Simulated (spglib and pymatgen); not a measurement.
**Sm2MgGe2 in P4/mbm**

Space group P4/mbm (No. 127); a = b = 7.3759 Å, c = 4.3291 Å, α = β = γ = 90.00°

```tsv
atom	site	symmetry	x	y	z
Sm	4h	m.2m	0.3217	0.1783	0.5000
Mg	2a	4/m..	0.0000	0.0000	0.0000
Ge	4g	m.2m	0.1211	0.3789	0.0000
```

All Sm atoms are moved by 0.15 Å along [110], the rest is kept.

Q: What space group results, and how do the sites split?

A: Orthorhombic, point group mm2 (order 4, from 16), Pearson symbol oS20. (No energy is implied.) Sites in one of the equivalent settings:

Space group Amm2 (No. 38); a = 4.329 Å, b = 10.431 Å, c = 10.431 Å, α = 90.00°, β = 90.00°, γ = 90.00°

| atom | site | symmetry | x | y | z |
|---|---|---|---|---|---|
| Sm | 4e | m.. | 0.5000 | 0.1783 | 0.0144 |
| Sm | 2b | mm2 | 0.5000 | 0.5000 | 0.8361 |
| Sm | 2b | mm2 | 0.5000 | 0.5000 | 0.1927 |
| Mg | 4d | m.. | 0.0000 | 0.2500 | 0.2500 |
| Ge | 2a | mm2 | 0.0000 | 0.0000 | 0.1211 |
| Ge | 2a | mm2 | 0.0000 | 0.0000 | 0.8789 |
| Ge | 4d | m.. | 0.0000 | 0.3789 | 0.0000 |

The structure is the DFT-relaxed one (GGA, GGA+U or r2SCAN) of Materials Project entry mp-867932. By spglib and pymatgen, symprec 0.01 Å.
